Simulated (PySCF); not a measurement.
Gas-phase reaction: Br₂ + 2 ClO ⇌ 2 BrCl + 2 O

Method: PySCF energies (xtb for GFN2) plus ideal-gas RRHO corrections (1 bar). † marks an energy on the PBE0/def2-TZVP geometry and frequencies; other levels use their own. 6-31G* has spherical d functions here. Open shells (unrestricted): ClO (multiplicity 2, electronic degeneracy 4), O (multiplicity 3, electronic degeneracy 9); the rest are closed-shell singlets. GFN2 has no spin-polarisation term. Spin-orbit splitting is ignored; it lowers the true energy and changes the entropy of ClO, O. B3LYP is the form with VWN-RPA correlation. Br: all electrons, no relativistic terms. The harmonic model lacks anharmonicity and excited electronic states, which grow with temperature; levels with a mode under 35 cm⁻¹ are left out.

```
level               ΔE electronic, kJ  ΔH°(298 K), kJ  ΔS°(298 K), J/K  ΔG°(1200 K), kJ
------------------  -----------------  --------------  ---------------  ---------------
B3LYP/6-31G*                      292             289              104              158
B3LYP/def2-TZVP†                  316             312              104              179
BLYP/def2-TZVP†                   374             371              104              238
GFN2-xTB                          869             866              106              731
M06-2X/def2-TZVP†                 288             284              104              151
PBE/def2-TZVP†                    400             396              104              264
PBE0/def2-QZVP†                   312             309              104              176
PBE0/def2-SVP†                    272             268              104              136
PBE0/def2-TZVP                    309             306              104              173
r2SCAN/def2-TZVP†                 337             334              104              201
ωB97M-V/def2-TZVP†                301             297              104              164
```
ΔH° is lowest at PBE0/def2-SVP† and highest at GFN2-xTB. No reference value is set beside these.
